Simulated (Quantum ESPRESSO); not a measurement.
Field gradients of BeS from PBE PAW (JTH datasets; density from pw.x of a modified build of Quantum ESPRESSO, gradients reconstructed from it by a script). The input of pw.x:

```
&CONTROL
  calculation = 'scf'
  prefix = 'x'
  pseudo_dir = './pseudo'
  outdir = './out'
  tprnfor = .true.
/
&SYSTEM
  ibrav = 0
  nat = 2
  ntyp = 2
  ecutwfc = 40
  ecutrho = 160
  occupations = 'fixed'
  nbnd = 9
/
&ELECTRONS
  conv_thr = 1e-11
/
ATOMIC_SPECIES
Be 9.012 Be.GGA_PBE-JTH.UPF
S 32.060 S.GGA_PBE-JTH.UPF
CELL_PARAMETERS angstrom
    0.000000000000     2.459501500000     2.422974250000
    2.422974250000     0.000000000000     2.422974250000
    2.422974250000     2.459501500000     0.000000000000
ATOMIC_POSITIONS crystal
Be     0.000000000000     0.000000000000     0.000000000000
S      0.750000000000     0.750000000000     0.750000000000
K_POINTS automatic
8 8 8 0 0 0
```
The cell was made here from a computed Materials Project entry: strained by +1 % along the cube axis and by -0.5 % across it, atoms relaxed (PBE without dispersion, pw.x of Quantum ESPRESSO, symmetry kept). The parent is BeS in F-43m; whether this form has been observed was not checked. Stability against distortions was not tested.

Vzz is the sum of three terms, each taken along its main axis: the smooth valence density, the ions (nucleus and frozen core) with the augmentation charges of all other spheres, and the all-electron minus smooth density in the atom's own sphere. The split hangs on the datasets.  Cores are frozen. Against all-electron runs on small test molecules, this scheme's |Vzz| missed by −3 % on S.

| site | smooth valence density | ions and other spheres | own sphere | Vzz (a.u.) |
|---|---|---|---|---|
| S (atom 2) | -0.001 | 0.002 | … | … |

Some entries are withheld; supply them.


- S (atom 2), own sphere: 0.030
- S (atom 2), Vzz (a.u.): 0.031
